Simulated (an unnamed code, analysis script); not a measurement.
**ThCo5: magnetic anisotropy by several levels**

Which way do the moments of ThCo5 point, and how firm is the answer?

Main program and level: unnamed code; PBE, PAW set soft_2.

## (1) Set-up

Symmetry: P6/mmm, No. 191, hexagonal system. Conventional cell: a = 4.999 Å, b = 4.999 Å, c = 4.002 Å, α = 90.00°, β = 90.00°, γ = 120.00°. Th has 18 Co at 2.89 to 3.20 Å nearest. Nearest to Co lie 8 Co at 2.47 to 2.50 Å and 4 Th at 3.20 Å. Co has 9 Co at 2.47 to 2.89 Å and 3 Th at 2.89 Å nearest. Farther neighbours are not listed.

The cell of this run holds 6 atoms, 5 of them with a starting moment; values «a cell» refer to the cell of the run in question.

## (2) Collinear start 1: ferro +++++

The order that a run ends on hangs on its start, so several orders are typed and the lowest is carried on.

Contents of input.yaml:

```yaml
crystal:
  lattice:
    - [4.999, 0.0, 0.0]
    - [-2.4995, 4.3292609935, 0.0]
    - [0.0, 0.0, 4.0015]
  atoms:
    - { symbol: Th, position: [0.0, 0.0, 0.0] }
    - { symbol: Co, position: [0.5, 0.0, 0.5], spin: 2.0 }
    - { symbol: Co, position: [0.5, 0.5, 0.5], spin: 2.0 }
    - { symbol: Co, position: [0.0, 0.5, 0.5], spin: 2.0 }
    - { symbol: Co, position: [0.3333333333, 0.6666666667, 0.0], spin: 2.0 }
    - { symbol: Co, position: [0.6666666667, 0.3333333333, 0.0], spin: 2.0 }
magnetization:
  spin_polarized: true
kpoints:
  mp_grid: { grid: [6, 6, 6] }
hamiltonian:
  xc: pbe
scf:
  occupations: { method: fermi_dirac, width: 0.03 }
  max_iter: 120
  convergence: { dr2_threshold: 1.0e-08 }
  lower_state_search: "off"
output:
  write_density: true
  write_potential: true
  elf: true
  volumetric_format: npy
```

Command:

```bash
$ dft run input.yaml --threads 1 --pin off --max-ram 2048MiB --backend cpu --events-out ev --progress --plain --runs-dir out
```

Numbers of over 12 decimals in the logs are rounded to 6 here.

Log:

```text
Engine: dft, aarch64-unknown-linux-gnu
Pseudopotentials: kind: paw
Pseudopotential: Th, paw, valence charge 12, recommended cutoff 420 eV (normal), Th.paw
Pseudopotential: Co, paw, valence charge 17, recommended cutoff 420 eV (normal), Co.paw
Functional definition: PBE
  parameter kappa = 0.804
  parameter beta = 0.066725
  exchange = pbe_x(kappa = kappa, mu = beta*pi^2/3)
  correlation = pbe_c(beta = beta)
Crystal: 6 atoms, lattice volume = 86.600 Å³
Basis set: ecut = 420 eV, 1687 PW (Γ)
Bands: 65, of which v1, the nominal top of the filled ones, is band 49 counted from 1 (48 counted from 0)
Symmetry: 24 space group operations
Space group: P6/mmm (ITA 191), of the structure as read, at distance tolerance 4.4e-5 Å
Magnetic group: BNS 191.233 (UNI 1463), of the structure as read, at distance tolerance 4.4e-5 Å
k-points: 28 of 216
Non-local potential: Th, projectors of the file, l = 0: 3, l = 1: 2, l = 2: 2, l = 3: 3
Non-local potential: Co, projectors of the file, l = 0: 3, l = 1: 2, l = 2: 3, l = 3: 1
PAW form: soft (Blöchl's): semilocal exchange-correlation on the pseudo side does not see the compensation charge
PAW one-centre angular grid: Th, 590 points (default); XC on 64 Gauss nodes
PAW one-centre angular grid: Co, 590 points (default); XC on 64 Gauss nodes
Initial density: superposition of atomic densities (chi_scale 0.1, normalization cell, long waves kept (reshape's long-wave potential 0.00 eV rms))
Starting moments: Σ|m| = 10 μB on 5 of 6 sites
Initial wavefunctions: pseudopotential atomic-orbital guess
Functional: x = pbe(κ = 0.804, μ = 0.219515), c = pbe(β = 0.066725)
SCF iter   1: F=—  HF=-38865.483079 eV  |F-HF|=—  |Δ(HF+E_count)|=         —  Δρ=6.40e-2 (↑6.35e-2 ↓6.40e-2)  dr2=6.53e0  dr2_m=1.12e0  M=7.242 μB ∫|m|=8.063 μB  β_m=0.30  ethr=3.10e-3  ⟨swp⟩=4.4  Hψ=10414  notcnv=0  defer=11
preconditioner: auto → Kerker (q_TF=auto, 2.780 Å⁻¹)  [metal: Δε(μ)=0.006 eV  Ē_g=6.685 eV  σ=0.030 eV  W_gap=0.05  n_scr=26 (ndim 8)  ℏωp=29.6 eV  f_vac=0.000  D(μ)=7.42/eV (n_scr^D=82)]
spin=Collinear: Kerker preconditioning applied to the charge; magnetization (m = ρ↑ − ρ↓) channel mixes plain (no charge-response kernel on spin).
SCF iter   2: F=—  HF=-38865.733400 eV  |F-HF|=—  |Δ(HF+E_count)|=   2.50e-1  Δρ=1.31e-1 (↑4.13e-2 ↓1.31e-1)  dr2=1.91e1  dr2_m=2.39e0  M=6.820 μB ∫|m|=7.684 μB  β_m=0.30  ethr=3.10e-3  ⟨swp⟩=2.0  Hψ=5908  notcnv=0  defer=392
SCF iter   3: F=—  HF=-38865.407981 eV  |F-HF|=—  |Δ(HF+E_count)|=   3.25e-1  Δρ=6.96e-2 (↑2.20e-2 ↓6.96e-2)  dr2=4.80e0  dr2_m=1.05e0  M=6.619 μB ∫|m|=7.722 μB  β_m=0.30  ethr=3.10e-3  ⟨swp⟩=2.0  Hψ=4898  notcnv=0  defer=392
SCF iter   4: F=—  HF=-38865.286502 eV  |F-HF|=—  |Δ(HF+E_count)|=   1.21e-1  Δρ=1.91e-2 (↑1.70e-2 ↓1.91e-2)  dr2=6.45e-1  dr2_m=1.79e-1  M=6.601 μB ∫|m|=7.800 μB  β_m=0.30  ethr=3.10e-3  ⟨swp⟩=2.0  Hψ=4587  notcnv=0  defer=427
SCF iter   5: F=—  HF=-38865.257603 eV  |F-HF|=—  |Δ(HF+E_count)|=   2.89e-2  Δρ=3.38e-2 (↑1.31e-2 ↓3.38e-2)  dr2=1.34e0  dr2_m=1.51e-1  M=6.524 μB ∫|m|=7.836 μB  β_m=0.30  ethr=6.65e-4  ⟨swp⟩=3.2  Hψ=5605  notcnv=0  defer=429
SCF iter   6: F=—  HF=-38865.216084 eV  |F-HF|=—  |Δ(HF+E_count)|=   4.15e-2  Δρ=9.68e-3 (↑7.28e-3 ↓9.68e-3)  dr2=4.66e-2  dr2_m=4.63e-2  M=6.444 μB ∫|m|=7.842 μB  β_m=0.30  ethr=6.65e-4  ⟨swp⟩=2.0  Hψ=4405  notcnv=0  defer=423
SCF iter   7: F=—  HF=-38865.218071 eV  |F-HF|=—  |Δ(HF+E_count)|=   1.99e-3  Δρ=1.00e-2 (↑6.67e-3 ↓1.00e-2)  dr2=5.93e-2  dr2_m=3.99e-2  M=6.453 μB ∫|m|=7.903 μB  β_m=1.00  ethr=4.80e-5  ⟨swp⟩=2.3  Hψ=5258  notcnv=0  defer=422
SCF iter   8: F=—  HF=-38865.237292 eV  |F-HF|=—  |Δ(HF+E_count)|=   1.92e-2  Δρ=6.59e-3 (↑3.24e-3 ↓6.59e-3)  dr2=6.77e-2  dr2_m=3.05e-3  M=6.337 μB ∫|m|=7.963 μB  β_m=0.30  ethr=4.80e-5  ⟨swp⟩=2.3  Hψ=5199  notcnv=0  defer=422
SCF iter   9: F=—  HF=-38865.237099 eV  |F-HF|=—  |Δ(HF+E_count)|=   1.93e-4  Δρ=1.72e-3 (↑1.72e-3 ↓1.52e-3)  dr2=6.51e-3  dr2_m=3.49e-4  M=6.334 μB ∫|m|=7.965 μB  β_m=0.30  ethr=4.80e-5  ⟨swp⟩=2.0  Hψ=3696  notcnv=0  defer=422
Mixer restart at iter 9: flushing history
spin-set hold released at iteration 9 (site moments contracting): the magnetisation degrees of freedom join the quasi-Newton model from the next iteration; the mixer history was flushed
[...]
SCF iter  12: F=—  HF=-38865.237641 eV  |F-HF|=—  |Δ(HF+E_count)|=   1.45e-3  Δρ=9.55e-4 (↑9.55e-4 ↓8.24e-4)  dr2=5.89e-4  dr2_m=4.20e-4  M=6.296 μB ∫|m|=7.946 μB  β_m=0.15  ethr=2.83e-6  ⟨swp⟩=2.0  Hψ=4779  notcnv=0  defer=422
SCF iter  13: F=—  HF=-38865.238158 eV  |F-HF|=—  |Δ(HF+E_count)|=   5.17e-4  Δρ=7.65e-4 (↑6.93e-4 ↓7.65e-4)  dr2=8.50e-5  dr2_m=4.04e-4  M=6.266 μB ∫|m|=7.932 μB  β_m=0.38  ethr=6.07e-7  ⟨swp⟩=2.0  Hψ=5538  notcnv=0  defer=422
SCF iter  14: F=—  HF=-38865.238462 eV  |F-HF|=—  |Δ(HF+E_count)|=   3.05e-4  Δρ=1.53e-4 (↑1.15e-4 ↓1.53e-4)  dr2=1.63e-5  dr2_m=5.59e-6  M=6.232 μB ∫|m|=7.911 μB  β_m=0.69  ethr=8.76e-8  ⟨swp⟩=2.0  Hψ=6027  notcnv=0  defer=422
SCF iter  15: F=—  HF=-38865.238468 eV  |F-HF|=—  |Δ(HF+E_count)|=   5.84e-6  Δρ=1.65e-4 (↑1.33e-4 ↓1.65e-4)  dr2=4.48e-5  dr2_m=1.64e-6  M=6.233 μB ∫|m|=7.911 μB  β_m=0.84  ethr=1.68e-8  ⟨swp⟩=2.0  Hψ=4717  notcnv=0  defer=422
SCF iter  16: F=—  HF=-38865.238483 eV  |F-HF|=—  |Δ(HF+E_count)|=   1.51e-5  Δρ=1.97e-4 (↑7.70e-5 ↓1.97e-4)  dr2=5.19e-5  dr2_m=3.67e-6  M=6.232 μB ∫|m|=7.909 μB  β_m=0.84  ethr=1.68e-8  ⟨swp⟩=2.0  Hψ=4426  notcnv=0  defer=422
SCF iter  17: F=—  HF=-38865.238477 eV  |F-HF|=—  |Δ(HF+E_count)|=   6.10e-6  Δρ=4.51e-5 (↑9.26e-6 ↓4.51e-5)  dr2=1.80e-6  dr2_m=3.10e-7  M=6.231 μB ∫|m|=7.908 μB  β_m=0.92  ethr=1.68e-8  ⟨swp⟩=2.0  Hψ=4250  notcnv=0  defer=422
SCF iter  18: F=—  HF=-38865.238478 eV  |F-HF|=—  |Δ(HF+E_count)|=   2.40e-7  Δρ=5.23e-5 (↑8.60e-6 ↓5.23e-5)  dr2=2.72e-6  dr2_m=3.89e-7  M=6.231 μB ∫|m|=7.908 μB  β_m=0.96  ethr=1.85e-9  ⟨swp⟩=1.0  Hψ=3537  notcnv=0  defer=422
SCF iter  19: F=—  HF=-38865.238478 eV  |F-HF|=—  |Δ(HF+E_count)|=   3.64e-8  Δρ=3.17e-5 (↑1.42e-5 ↓3.17e-5)  dr2=1.28e-6  dr2_m=7.32e-8  M=6.231 μB ∫|m|=7.907 μB  β_m=0.82  ethr=1.85e-9  ⟨swp⟩=1.9  Hψ=3663  notcnv=0  defer=422
SCF iter  20: F=—  HF=-38865.238477 eV  |F-HF|=—  |Δ(HF+E_count)|=   1.21e-7  Δρ=6.98e-6 (↑3.75e-6 ↓6.98e-6)  dr2=7.57e-8  dr2_m=3.29e-9  M=6.231 μB ∫|m|=7.908 μB  β_m=0.73  ethr=1.32e-9  ⟨swp⟩=2.0  Hψ=4215  notcnv=0  defer=422
SCF iter  21: F=-38865.238477 eV  HF=-38865.238477 eV  |F-HF|=6.77e-10  |Δ(HF+E_count)|=   3.08e-9  Δρ=9.35e-7 (↑8.17e-7 ↓9.35e-7)  dr2=1.15e-9  dr2_m=8.67e-11  M=6.231 μB ∫|m|=7.907 μB  ethr=1.03e-11  ⟨swp⟩=7.1  Hψ=10630  notcnv=0
SCF 1 converged in 21 iterations: F = -38865.238477 eV  dr2 = 1.15e-9
  greatest PAW one-centre occupation: 1.001 electrons in one spin orbital (limit 2), on the Co atom at site 5 (counted from 0), in its partial waves of l = 1
SCF converged after 21 iterations
Magnetization: 6.2310 μB (51.6155 up, 45.3845 down)
Absolute magnetization: 7.9082 μB (∫|ρ↑−ρ↓|, with the PAW one-centre terms)
Spin contamination: 0.3039 ħ² per cell (⟨S²⟩ above its minimum at these occupations)
Per-site moments (μB) at R_I (Å): [(-0.212750, 1.190547), (1.458802, 1.017588), (1.458802, 1.017588), (1.458802, 1.017588), (1.336578, 1.017588), (1.336578, 1.017588)]
Free energy (F): -38865.238477 eV
Harris-Foulkes:  -38865.238477 eV  (|F-HF|=6.77e-10)
Internal energy: -38865.211205 eV  (E = F + TS)
E sigma→0 (E₀):  -38865.224841 eV
Entropy (-TS):   -0.027273 eV (-4.545 meV/atom)
Fermi energy:    17.373034 eV
--- Per-component energies (eV) ---
  E_band       = -1297.736550
  E_kinetic    = 2498.776708
  E_local      = -17685.042347  (includes V_loc(G=0)·N_el)
  E_nonlocal   = 2430.799911
  E_hartree    = 7578.795741
  E_xc         = -1183.801322
  E_vxc        = -1203.269795  (∫ρ·V_xc dr)
  E_paw        = -19627.812105  (= ΣΔE_a)
  E_vpaw       = -2496.597190  (= ΣTr[D̂ρ^β])
  E_aug_tail   = 0.000362  (compensation charges beyond the density's cutoff)
  E_ewald      = -12876.928151
  E_smearing   = -0.027273  (= −TS)
  E_closure    = -0.000000  (closes the sum)
  Σ components = -38865.238477   (vs F -38865.238477, Δ=0.00e0)
--- Band table (eV; the first three rows and the last of 56) ---
  k-point 0 ↑: bands = [... 45 lower, 16.1787, 16.1787, 16.9665, 17.0096, 17.0096, 17.3674, 18.3292, 18.3292, ... 12 higher]
  k-point 1 ↑: bands = [... 45 lower, 16.1955, 16.1955, 16.6960, 16.6960, 16.9666, 17.3842, 17.4403, 18.1486, ... 12 higher]
  k-point 2 ↑: bands = [... 45 lower, 15.9586, 16.2261, 16.2261, 16.3774, 16.3774, 16.9668, 17.6287, 17.6287, ... 12 higher]
  k-point 27 ↓: bands = [... 45 lower, 17.3461, 17.5414, 17.5414, 17.8687, 18.0774, 18.0774, 18.3537, 18.8327, ... 12 higher]
```

It took 29 s on 1 thread of Arm Neoverse V2, shared host; peak memory 0.5 GiB.

It ends ferromagnetic on the main sites, with smaller opposed moments on others, with 1.46 μB on the largest site.

## (3) Collinear start 2: ferri ++-+-

input.yaml, the sections that differ from step 2:

```yaml
crystal:
  lattice:
    - [4.999, 0.0, 0.0]
    - [-2.4995, 4.3292609935, 0.0]
    - [0.0, 0.0, 4.0015]
  atoms:
    - { symbol: Th, position: [0.0, 0.0, 0.0] }
    - { symbol: Co, position: [0.5, 0.0, 0.5], spin: 2.0 }
    - { symbol: Co, position: [0.5, 0.5, 0.5], spin: 2.0 }
    - { symbol: Co, position: [0.0, 0.5, 0.5], spin: -2.0 }
    - { symbol: Co, position: [0.3333333333, 0.6666666667, 0.0], spin: 2.0 }
    - { symbol: Co, position: [0.6666666667, 0.3333333333, 0.0], spin: -2.0 }
# magnetization, kpoints, hamiltonian, scf: as in step 2
# output: removed
```

Log:

```text
Engine: dft, aarch64-unknown-linux-gnu
Pseudopotentials: kind: paw
Pseudopotential: Th, paw, valence charge 12, recommended cutoff 420 eV (normal), Th.paw
Pseudopotential: Co, paw, valence charge 17, recommended cutoff 420 eV (normal), Co.paw
Functional definition: PBE
  parameter kappa = 0.804
  parameter beta = 0.066725
  exchange = pbe_x(kappa = kappa, mu = beta*pi^2/3)
  correlation = pbe_c(beta = beta)
Crystal: 6 atoms, lattice volume = 86.600 Å³
Basis set: ecut = 420 eV, 1687 PW (Γ)
[...]
Error: did not converge after 120 iterations: magnetization_residual = 1.84e-1 (threshold 1.00e-8), under the density mixer `msr1`, which `scf.mixing.algorithm: auto` chose by the deck's other keys (type `scf.mixing.algorithm: msr1` to keep it); raise `scf.max_iter`, which need not help a stalled SCF, or adjust the mixing (`scf.mixing`) or, under a smearing, its width (`scf.occupations.width`, in either direction: another width is another result); this SCF holds its density and magnetisation to the symmetry operations that it keeps, and cannot end on a state that breaks one of them: if the state sought breaks one, re-run with `crystal.symmetry.detect: [rest of the remark cut]
```

It took 9.1 min on 1 thread; peak memory 0.63 GiB.

The run ended without a converged, accepted state, and no result is taken from it.

## (4) Collinear start 3: ferri ++---

A self-consistent run from these starting moments shows which magnetic state they lead to.

Changes to input.yaml since step 3:

```diff
@@ -10,3 +10,3 @@
     - { symbol: Co, position: [0.0, 0.5, 0.5], spin: -2.0 }
-    - { symbol: Co, position: [0.3333333333, 0.6666666667, 0.0], spin: 2.0 }
+    - { symbol: Co, position: [0.3333333333, 0.6666666667, 0.0], spin: -2.0 }
     - { symbol: Co, position: [0.6666666667, 0.3333333333, 0.0], spin: -2.0 }
```

Log:

```text
[...]
Crystal: 6 atoms, lattice volume = 86.600 Å³
Basis set: ecut = 420 eV, 1687 PW (Γ)
Bands: 65, of which v1, the nominal top of the filled ones, is band 49 counted from 1 (48 counted from 0)
Symmetry: 8 space group operations
[...]
k-points: 52 of 216
[...]
Starting moments: Σ|m| = 10 μB on 5 of 6 sites
[...]
Per-site moments (μB) at R_I (Å): [(0.212751, 1.190547), (-1.458798, 1.017588), (-1.458798, 1.017588), (-1.458795, 1.017588), (-1.336584, 1.017588), (-1.336584, 1.017588)]
Free energy (F): -38865.238477 eV
[...]
Internal energy: -38865.211205 eV  (E = F + TS)
E sigma→0 (E₀):  -38865.224841 eV
Entropy (-TS):   -0.027273 eV (-4.545 meV/atom)
Fermi energy:    17.373026 eV
[...]
[key lines of the parts left out:]
SCF converged after 85 iterations
Magnetization: -6.2310 μB (45.3845 up, 51.6155 down)
```

Elapsed: 4.1 min, on 1 thread; peak memory 0.66 GiB.

It ends ferromagnetic on the main sites, with smaller opposed moments on others, with 1.46 μB on the largest site.

## (5) The collinear states

```
typed order  atoms                           final state  energy (meV/atom)  largest moment (μB)
ferro +++++      6  ferromagnetic, small opposed moments               0.00                 1.46
ferri ++---      6  ferromagnetic, small opposed moments               0.00                 1.46
```

The session goes on from the lowest state with moments found, typed ferro +++++.

Spin moment in the atom's sphere by atom:

| atom | spin moment in the atom's sphere (μB) |
| --- | --- |
| Th1 | -0.21 |
| Co2 | 1.46 |
| Co3 | 1.46 |
| Co4 | 1.46 |
| Co5 | 1.34 |
| Co6 | 1.34 |

Tables count atoms from 1; parts of the log count from 0.

## (6) The same state on a denser mesh

Levels at the Fermi energy are partly filled, so moments and energy differences can hang on the k-mesh, and the state is solved again on a denser one.

input.yaml, the sections that differ from step 4:

```yaml
crystal:
  lattice:
    - [4.999, 0.0, 0.0]
    - [-2.4995, 4.3292609935, 0.0]
    - [0.0, 0.0, 4.0015]
  atoms:
    - { symbol: Th, position: [0.0, 0.0, 0.0] }
    - { symbol: Co, position: [0.5, 0.0, 0.5], spin: 1.46 }
    - { symbol: Co, position: [0.5, 0.5, 0.5], spin: 1.46 }
    - { symbol: Co, position: [0.0, 0.5, 0.5], spin: 1.46 }
    - { symbol: Co, position: [0.3333333333, 0.6666666667, 0.0], spin: 1.34 }
    - { symbol: Co, position: [0.6666666667, 0.3333333333, 0.0], spin: 1.34 }
kpoints:
  mp_grid: { grid: [9, 9, 10] }
basis:
  ecutwfc: 420.0
checkpoint:
  read: start
  write: ck
  compress: false
  write_wavefunctions: false
  write_every: 100000
# magnetization, hamiltonian, scf: as in step 4
```

Command:

```bash
$ dft run input.yaml --threads 4 --pin off --max-ram 8192MiB --backend cpu --events-out ev --progress --plain --runs-dir out
```

Log:

```text
[...]
Per-site moments (μB) at R_I (Å): [(-0.206002, 1.190547), (1.472502, 1.017588), (1.472502, 1.017588), (1.472502, 1.017588), (1.362170, 1.017588), (1.362170, 1.017588)]
Free energy (F): -38865.246382 eV
[...]
Internal energy: -38865.221489 eV  (E = F + TS)
E sigma→0 (E₀):  -38865.233935 eV
Entropy (-TS):   -0.024893 eV (-4.149 meV/atom)
Fermi energy:    17.368041 eV
[...]
[key lines of the parts left out:]
SCF converged after 13 iterations
Magnetization: 6.3527 μB (51.6764 up, 45.3236 down)
```

Wall time 12 s (4 threads); peak memory 0.81 GiB; 45 s of CPU time.

Spin moment in the atom's sphere by atom:

```csv
atom,spin moment in the atom's sphere (μB)
Th1,-0.21
Co2,1.47
Co3,1.47
Co4,1.47
Co5,1.36
Co6,1.36
```

The run ends ferromagnetic on the main sites, with smaller opposed moments on others, with a net moment of 6.35 μB a cell.

The folder named start holds the saved collinear state.

(Part 1 of 2 ends here.)

[Logs and program files are shortened in this print: banners, set-up blocks, solver, clock and traceback lines can be left out without a mark of their own.]

[Logs are printed without paths, hosts, clocks, repeated set-up lines and the standing remarks that a program may print on its own settings, such as how far it seeks lower states.]

[Hosts, paths, dates, database ids (printed as entryN), source tags and the programs' standing remarks are cut or masked in the printed files.]
